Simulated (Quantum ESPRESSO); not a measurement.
Field gradients of BaGaBO3F2 from the PAW reconstruction of the field gradient on a scalar-relativistic PBE ground state (a modified build of Quantum ESPRESSO, JTH datasets). The input of pw.x:

```
&CONTROL
  calculation = 'scf'
  prefix = 'x'
  pseudo_dir = './pseudo'
  outdir = './out'
  tprnfor = .true.
/
&SYSTEM
  ibrav = 0
  nat = 16
  ntyp = 5
  ecutwfc = 45
  ecutrho = 180
  occupations = 'fixed'
  nbnd = 62
/
&ELECTRONS
  conv_thr = 1e-11
/
ATOMIC_SPECIES
Ba 137.327 Ba.GGA_PBE-JTH.UPF
Ga 69.723 Ga.GGA_PBE-JTH.UPF
B 10.810 B.GGA_PBE-JTH.UPF
O 15.999 O.GGA_PBE-JTH.UPF
F 18.998 F.GGA_PBE-JTH.UPF
CELL_PARAMETERS angstrom
    4.947820080821     0.000000000000     0.000000000000
   -2.473910040410     4.284937883345     0.000000000000
    0.000000000000     0.000000000000     9.866220000000
ATOMIC_POSITIONS crystal
Ba     0.000000000000     0.000000000000     0.000000000000
Ba     0.000000000000     0.000000000000     0.500000000000
Ga     0.333333333333     0.666666666667     0.250000000000
Ga     0.666666666667     0.333333333333     0.750000000000
B      0.666666666667     0.333333333333     0.250000000000
B      0.333333333333     0.666666666667     0.750000000000
O      0.934480000000     0.623340000000     0.250000000000
O      0.065520000000     0.376660000000     0.750000000000
O      0.311140000000     0.934480000000     0.750000000000
O      0.688860000000     0.065520000000     0.250000000000
O      0.376660000000     0.311140000000     0.250000000000
O      0.623340000000     0.688860000000     0.750000000000
F      0.333333333333     0.666666666667     0.452250000000
F      0.666666666667     0.333333333333     0.547750000000
F      0.666666666667     0.333333333333     0.952250000000
F      0.333333333333     0.666666666667     0.047750000000
K_POINTS automatic
5 5 3 0 0 0
```
Geometry: a computed entry of the Materials Project; it was not checked against measured cells. It is BaGaBO3F2 in P6₃/m; whether this form has been observed was not checked. Stability against distortions was not tested.

Vzz is the sum of three terms, each taken along its main axis: the smooth valence density, the ions (nucleus and frozen core) with the augmentation charges of all other spheres, and the all-electron minus smooth density in the atom's own sphere. The split hangs on the datasets.  Cores are frozen. Against all-electron runs on small test molecules, this scheme's |Vzz| missed by −8 % on Ga, +19 % on B, −2 to +6 % on O, −6 to +4 % (−29 % in KF) on F.

```csv
site,smooth valence density,ions and other spheres,own sphere,Vzz (a.u.)
"Ga (atoms 3, 4)",0.024,-0.016,?,?
"B (atoms 5, 6)",1.052,-0.881,?,?
"O (atoms 7, 8, 9, 10, 11, 12)",-0.180,0.367,?,?
"F (atoms 13, 14, 15, 16)",0.008,0.108,?,?
```

Q: What belongs in the gaps?

A: 
- Ga (atoms 3, 4), own sphere: 0.601
- Ga (atoms 3, 4), Vzz (a.u.): 0.609
- B (atoms 5, 6), own sphere: 0.144
- B (atoms 5, 6), Vzz (a.u.): 0.315
- O (atoms 7, 8, 9, 10, 11, 12), own sphere: 0.567
- O (atoms 7, 8, 9, 10, 11, 12), Vzz (a.u.): 0.753
- F (atoms 13, 14, 15, 16), own sphere: 0.544
- F (atoms 13, 14, 15, 16), Vzz (a.u.): 0.659
